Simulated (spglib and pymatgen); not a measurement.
**La2MgTiO6 structure problem**

La2MgTiO6: trigonal, a = 5.6339 Å, b = 5.6339 Å, c = 13.5822 Å, α = 90.00°, β = 90.00°, γ = 120.00°.

Question: Compute d for (131) and (-1 3 1) and their interplanar angle.

Answer: d(131) = 1.347 Å, d(-1 3 1) = 1.827 Å, angle between normals 32.8°; both lie in the zone [0 -1 3].

Question: Compute d for (-1 2 -1) and (-2 3 1) and their interplanar angle.

Answer: d(-1 2 -1) = 2.758 Å, d(-2 3 1) = 1.827 Å, angle between normals 22.3°; both lie in the zone [531].

Question: Compute d for (3 3 -1) and (312) and their interplanar angle.

Answer: d(3 3 -1) = 0.937 Å, d(312) = 1.327 Å, angle between normals 22.1°; both lie in the zone [7 -9 -6].

The structure is the DFT-relaxed one (GGA, GGA+U or r2SCAN) of Materials Project entry mp-1412249. By spglib and pymatgen, symprec 0.01 Å.
